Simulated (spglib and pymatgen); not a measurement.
Space group P2₁/c (No. 14); a = 5.1167 Å, b = 5.4225 Å, c = 9.0992 Å, α = 90.00°, β = 119.96°, γ = 90.00°

| atom | site | symmetry | x | y | z |
|---|---|---|---|---|---|
| Sc | 4e | 1 | 0.2056 | 0.5706 | 0.2304 |
| Mn | 2d | -1 | 0.5000 | 0.0000 | 0.5000 |
| Mn | 2a | -1 | 0.0000 | 0.0000 | 0.0000 |
| O | 4e | 1 | 0.1953 | 0.3187 | 0.4002 |
| O | 4e | 1 | 0.5748 | 0.4224 | 0.2269 |
| O | 4e | 1 | 0.8717 | 0.3126 | 0.0529 |

Task: Decompose the zone-centre vibrations into irreducible representations and say which are IR or Raman active.

Result: Point group 2/m, 20 atoms in the primitive cell, 60 modes. Γ = 12Ag + 12Bg + 18Au + 18Bu. Acoustic: Au + 2Bu. IR active: 17Au + 16Bu. Raman active: 12Ag + 12Bg. Silent: none. (Labels as in phonopy's character tables, standard setting.)

Coordinates from mp-1105811 of the Materials Project (computed, not measured). Analysis: spglib and pymatgen, 0.01 Å.
